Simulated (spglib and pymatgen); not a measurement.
Data:

```xyz
12
Lattice="-2.8421 2.8421 6.2612 2.8421 -2.8421 6.2612 2.8421 2.8421 -6.2612" Properties=species:S:1:pos:R:3 pbc="T T T"
K      0.0000     0.0000     6.2612
K      2.8421     0.0000     3.1306
Re     0.0000     2.8421     3.1306
Re     0.0000     0.0000     0.0000
O      2.1241     1.6012     5.2688
O      1.2409     2.1241     2.1382
O      0.7180     1.2409    -0.9924
O      1.6012     0.7180     8.3994
O      3.5601     1.2409    -2.1382
O      4.4433     0.7180     0.9924
O     -0.7180     1.6012     4.1230
O     -1.6012     2.1241     7.2536
```

Task: Find the space group, the conventional cell and the occupied Wyckoff positions.

Result: Tetragonal, point group 4/m, Pearson symbol tI24; the primitive cell holds 12 atoms. Sites, in one of the equivalent choices of origin:

Space group I4₁/a, origin choice 1 (No. 88); a = 5.684 Å, b = 5.684 Å, c = 12.522 Å, α = 90.00°, β = 90.00°, γ = 90.00°

```tsv
atom	site	symmetry	x	y	z
K	4b	-4..	0.0000	0.0000	0.5000
Re	4a	-4..	0.0000	0.0000	0.0000
O	16f	1	0.2183	0.3737	0.1707
```

Structure: Materials Project mp-4757, relaxed with DFT. By spglib and pymatgen, symprec 0.01 Å.
